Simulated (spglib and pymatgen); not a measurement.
Space group Pnma (No. 62); a = 5.627 Å, b = 3.292 Å, c = 6.508 Å, α = β = γ = 90.00°

| atom | site | symmetry | x | y | z |
|---|---|---|---|---|---|
| Co | 4c | .m. | 0.1455 | 0.2500 | 0.5557 |
| Re | 4c | .m. | 0.0289 | 0.2500 | 0.1718 |
| B | 4c | .m. | 0.2316 | 0.7500 | 0.3753 |

In the conventional cell, repeated periodically, the B atom at (0.2316, 0.7500, 0.3753) of the first cell is removed; no atom relaxes.

### Question
Give the symmetry of the changed crystal and its independent sites.

### Answer
Monoclinic, point group m (order 2, from 8), Pearson symbol mP11. (No energy is implied.) Sites in one of the equivalent settings:

Space group Pm (No. 6); a = 5.6266 Å, b = 3.2916 Å, c = 6.5077 Å, α = 90.00°, β = 90.00°, γ = 90.00°

```json
[
 {"atom": "Co", "site": "1b", "symmetry": "m", "x": "0.8545", "y": "0.5000", "z": "0.4443"},
 {"atom": "Co", "site": "1a", "symmetry": "m", "x": "0.1455", "y": "0.0000", "z": "0.5557"},
 {"atom": "Co", "site": "1a", "symmetry": "m", "x": "0.6455", "y": "0.0000", "z": "0.9443"},
 {"atom": "Co", "site": "1b", "symmetry": "m", "x": "0.3545", "y": "0.5000", "z": "0.0557"},
 {"atom": "Re", "site": "1a", "symmetry": "m", "x": "0.5289", "y": "0.0000", "z": "0.3282"},
 {"atom": "Re", "site": "1b", "symmetry": "m", "x": "0.4711", "y": "0.5000", "z": "0.6718"},
 {"atom": "Re", "site": "1b", "symmetry": "m", "x": "0.9711", "y": "0.5000", "z": "0.8282"},
 {"atom": "Re", "site": "1a", "symmetry": "m", "x": "0.0289", "y": "0.0000", "z": "0.1718"},
 {"atom": "B", "site": "1a", "symmetry": "m", "x": "0.2684", "y": "0.0000", "z": "0.8753"},
 {"atom": "B", "site": "1b", "symmetry": "m", "x": "0.7316", "y": "0.5000", "z": "0.1247"},
 {"atom": "B", "site": "1a", "symmetry": "m", "x": "0.7684", "y": "0.0000", "z": "0.6247"}
]
```

Structure: Materials Project mp-21464, relaxed with DFT. Worked out with spglib and pymatgen to 0.01 Å.
